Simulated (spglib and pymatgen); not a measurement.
**BaGe₃ in P6₃/mmc**

Space group P6₃/mmc (No. 194); a = 6.8916 Å, b = 6.8916 Å, c = 5.0758 Å, α = 90.00°, β = 90.00°, γ = 120.00°

```json
[
 {"atom": "Ba", "site": "2d", "symmetry": "-6m2", "x": "0.6667", "y": "0.3333", "z": "0.2500"},
 {"atom": "Ge", "site": "6h", "symmetry": "mm2", "x": "0.1254", "y": "0.2508", "z": "0.2500"}
]
```

Question: Generate every atomic position in the conventional cell.

Answer: 8 atoms, in fractional coordinates:

| atom | x | y | z |
|---|---|---|---|
| Ba | 0.3333 | 0.6667 | 0.7500 |
| Ba | 0.6667 | 0.3333 | 0.2500 |
| Ge | 0.1254 | 0.2508 | 0.2500 |
| Ge | 0.1254 | 0.8746 | 0.2500 |
| Ge | 0.2508 | 0.1254 | 0.7500 |
| Ge | 0.7492 | 0.8746 | 0.2500 |
| Ge | 0.8746 | 0.1254 | 0.7500 |
| Ge | 0.8746 | 0.7492 | 0.7500 |

Coordinates from mp-1078234 of the Materials Project (computed, not measured). Analysis: spglib and pymatgen, 0.01 Å.
